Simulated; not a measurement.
Eight cases of bond dissociation energy with Al to Br (electronic energies, kcal/mol), geometries: B3LYP-D3(BJ)/def2-TZVP. Functionals by the program in def2-TZVPD; columns hold the difference against the high level (AFQMC by cisd_afqmc): A = CCSD(T)/CBS(cc-pV(Q+d)Z,cc-pV(5+d)Z) + [CCSDT(Q) - CCSD(T)]/cc-pV(D+d)Z + core + X2C; B = CCSD(T)/CBS(cc-pV(Q+d)Z,cc-pV(5+d)Z) + [CCSDT(Q) - CCSD(T)]/cc-pV(T+d)Z + core + X2C; C = CCSD(T)/CBS(cc-pV(T+d)Z,cc-pV(Q+d)Z) + [CCSDT(Q) - CCSD(T)]/cc-pV(D+d)Z + core + X2C; D = CCSD(T)/CBS(def2-TZVPP,def2-QZVPP) + [CCSDT(Q) - CCSD(T)]/def2-TZVPP + [CCSDTQ - CCSDT(Q)]/def2-SVP. The cases were drawn at random from those of this class that have a high level and all functionals, leaving out states under which another spin lies or may lie. Left out are anions, K, Ca, elements past Kr, ionisation of Li, Na and Mg, pi-pi* triplets of linear molecules and other triplets made from a closed-shell parent. Runs that doubt their state, and full CI more than 15 mEh from coupled cluster, are set aside; a case stays where another high level and all functionals remain. AFQMC serves as high level only in triple zeta or larger, with a steady walk, a bar under 0.8 kcal/mol and agreement with other high levels or trials where they ran; where none ran, an unstable determinant or (outside 3d species) a high T1 diagnostic also bars it, so strongly correlated cases are thinned. No case was kept or dropped by the size of a functional's miss. Each difference is the functional minus the high level; affinities count positive where energy is released, gaps as the second state minus the first. Radicals and triplets start from unrestricted determinants; spin-orbit coupling is neglected. Correlated methods leave the cores frozen (noble-gas shells, and filled d and f shells in the p block). Rows without X2C or -DK are non-relativistic. CBS(X,Y): correlation extrapolated as X^-3, Hartree-Fock from the larger set (Q,5: extrapolated as (X+1)exp(-9√X)). A bracket is a step between two methods taken in the basis named. The functionals are non-relativistic, so their misses hold any scalar relativity. 'core' is core correlation in cc-pwCVTZ (1s frozen past Ne), 'X2C' scalar relativity in cc-pVTZ-DK, both at CCSD(T). For partners of very few electrons the exact lower level stands in for a higher one. Spin-orbit terms, left out, reach several kcal/mol for Br and I, and more for heavier atoms. The restricted determinant of C2H2Cl2 (C=C(Cl)Cl, singlet) is unstable towards broken spin symmetry in at least one set run. The UHF reference of CNO ([N]=C=O, doublet) is spin-contaminated (<S^2> up to 0.10 over the pure value in the sets run). The UHF reference of C2H2Cl (C=[C]Cl, doublet) is spin-contaminated (<S^2> up to 0.21 over the pure value in the sets run).

```json
[
 {"case": "BPH4 (SMILES BP) → BPH3 (SMILES [BH]P, doublet) + H (doublet)", "level": "B", "value": "108.0"},
 {"case": "CH4N2S (SMILES NC(N)=S) → NH2 (SMILES [NH2], doublet) + CH2NS (SMILES N[C]=S, doublet)", "level": "C", "value": "99.4"},
 {"case": "CHCl2F (SMILES FC(Cl)Cl) → CHClF (SMILES F[CH]Cl, doublet) + Cl (doublet)", "level": "A", "value": "83.5"},
 {"case": "CHClF2 (chloro(difluoro)methane, SMILES FC(F)Cl) → F (doublet) + CHClF (SMILES F[CH]Cl, doublet)", "level": "A", "value": "121.4"},
 {"case": "CH3NOSi (isocyanatosilane, SMILES O=C=N[SiH3]) → SiH3 (SMILES [SiH3], doublet) + NCO (SMILES [N]=C=O, doublet)", "level": "C", "value": "120.1"},
 {"case": "CH4O2Si (SMILES O=C(O)[SiH3]) → CHO2 (SMILES O[C]=O, doublet) + SiH3 (SMILES [SiH3], doublet)", "level": "C", "value": "85.9"},
 {"case": "C2H2Cl2 (SMILES C=C(Cl)Cl) → C2H2Cl (SMILES C=[C]Cl, doublet) + Cl (doublet)", "level": "C", "value": "92.7"},
 {"case": "BrCl (SMILES ClBr) → Cl (doublet) + Br (doublet)", "level": "D", "value": "55.8"}
]
```

Predict the difference of PBE, r2SCAN, PBE0 for each case and sum up.


| case | PBE | r2SCAN | PBE0 |
|---|---|---|---|
| BPH4 (SMILES BP) → BPH3 (SMILES [BH]P, doublet) + H (doublet) | -5.0 | -5.3 | -4.3 |
| CH4N2S (SMILES NC(N)=S) → NH2 (SMILES [NH2], doublet) + CH2NS (SMILES N[C]=S, doublet) | -3.1 | -6.1 | -2.6 |
| CHCl2F (SMILES FC(Cl)Cl) → CHClF (SMILES F[CH]Cl, doublet) + Cl (doublet) | -1.0 | -4.3 | -3.6 |
| CHClF2 (chloro(difluoro)methane, SMILES FC(F)Cl) → F (doublet) + CHClF (SMILES F[CH]Cl, doublet) | 0.8 | -4.5 | -4.7 |
| CH3NOSi (isocyanatosilane, SMILES O=C=N[SiH3]) → SiH3 (SMILES [SiH3], doublet) + NCO (SMILES [N]=C=O, doublet) | -6.5 | -6.4 | -4.4 |
| CH4O2Si (SMILES O=C(O)[SiH3]) → CHO2 (SMILES O[C]=O, doublet) + SiH3 (SMILES [SiH3], doublet) | -6.4 | -7.4 | -5.7 |
| C2H2Cl2 (SMILES C=C(Cl)Cl) → C2H2Cl (SMILES C=[C]Cl, doublet) + Cl (doublet) | -0.7 | -4.4 | -2.8 |
| BrCl (SMILES ClBr) → Cl (doublet) + Br (doublet) | 6.1 | 0.8 | 0.1 |
PBE: mean -2.0, mean absolute 3.7, median absolute 4.1, largest -6.5; r2SCAN: mean -4.7, mean absolute 4.9, median absolute 4.9, largest -7.4; PBE0: mean -3.5, mean absolute 3.5, median absolute 3.9, largest -5.7 kcal/mol. PBE lies above in 2 and below in 6 of the eight.
